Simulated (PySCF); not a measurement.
Gas-phase reaction: 2 SbH₃ ⇌ Sb₂ + 6 H

Energies from PySCF, thermal terms from the rigid-rotor harmonic-oscillator model, ideal gas at 1 bar. † marks an energy on the PBE0/def2-TZVP geometry and frequencies. MP2 freezes the core. Open shells (unrestricted): H (multiplicity 2); the rest are closed-shell singlets. Sb: scalar-relativistic def2 core potential, no spin-orbit coupling. MP2 isn't extrapolated to the basis-set limit.

| level | ΔH°(298 K), kJ |
|---|---|
| BLYP/def2-TZVP† | 1271 |
| M06-2X/def2-TZVP† | 1293 |
| MP2/def2-TZVPP† | 1168 |
| PBE/def2-TZVP† | ___ |
| r2SCAN/def2-TZVP† | ___ |
| LDA/def2-TZVP† | 1412 |
| ωB97M-V/def2-TZVP† | ___ |
| ωB97X-V/def2-TZVP† | ___ |

Task: What belongs in the gaps?

Result: 
- PBE/def2-TZVP†, ΔH°(298 K), kJ: 1242
- r2SCAN/def2-TZVP†, ΔH°(298 K), kJ: 1285
- ωB97M-V/def2-TZVP†, ΔH°(298 K), kJ: 1329
- ωB97X-V/def2-TZVP†, ΔH°(298 K), kJ: 1337
